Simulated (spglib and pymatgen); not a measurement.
Space group Pbam (No. 55); a = 5.8431 Å, b = 11.3283 Å, c = 3.3627 Å, α = β = γ = 90.00°

```csv
atom,site,symmetry,x,y,z
Er,4g,..m,0.1272,0.3499,0.0000
Ni,4g,..m,0.1338,0.0881,0.0000
B,4h,..m,0.2847,0.1849,0.5000
B,4h,..m,0.3625,0.0332,0.5000
B,4h,..m,0.3866,0.4528,0.5000
B,4h,..m,0.4790,0.3088,0.5000
```

Task: Expand the sites to the full conventional cell.

Result: 24 atoms, in fractional coordinates:

```json
[
 {"atom": "Er", "x": "0.1272", "y": "0.3499", "z": "0.0000"},
 {"atom": "Er", "x": "0.3728", "y": "0.8499", "z": "0.0000"},
 {"atom": "Er", "x": "0.6272", "y": "0.1501", "z": "0.0000"},
 {"atom": "Er", "x": "0.8728", "y": "0.6501", "z": "0.0000"},
 {"atom": "Ni", "x": "0.1338", "y": "0.0881", "z": "0.0000"},
 {"atom": "Ni", "x": "0.3662", "y": "0.5881", "z": "0.0000"},
 {"atom": "Ni", "x": "0.6338", "y": "0.4119", "z": "0.0000"},
 {"atom": "Ni", "x": "0.8662", "y": "0.9119", "z": "0.0000"},
 {"atom": "B", "x": "0.2153", "y": "0.6849", "z": "0.5000"},
 {"atom": "B", "x": "0.2847", "y": "0.1849", "z": "0.5000"},
 {"atom": "B", "x": "0.7153", "y": "0.8151", "z": "0.5000"},
 {"atom": "B", "x": "0.7847", "y": "0.3151", "z": "0.5000"},
 {"atom": "B", "x": "0.1375", "y": "0.5332", "z": "0.5000"},
 {"atom": "B", "x": "0.3625", "y": "0.0332", "z": "0.5000"},
 {"atom": "B", "x": "0.6375", "y": "0.9668", "z": "0.5000"},
 {"atom": "B", "x": "0.8625", "y": "0.4668", "z": "0.5000"},
 {"atom": "B", "x": "0.1134", "y": "0.9528", "z": "0.5000"},
 {"atom": "B", "x": "0.3866", "y": "0.4528", "z": "0.5000"},
 {"atom": "B", "x": "0.6134", "y": "0.5472", "z": "0.5000"},
 {"atom": "B", "x": "0.8866", "y": "0.0472", "z": "0.5000"},
 {"atom": "B", "x": "0.0210", "y": "0.8088", "z": "0.5000"},
 {"atom": "B", "x": "0.4790", "y": "0.3088", "z": "0.5000"},
 {"atom": "B", "x": "0.5210", "y": "0.6912", "z": "0.5000"},
 {"atom": "B", "x": "0.9790", "y": "0.1912", "z": "0.5000"}
]
```

Structure: Materials Project mp-1192068, relaxed with DFT. Analysis: spglib and pymatgen, 0.01 Å.
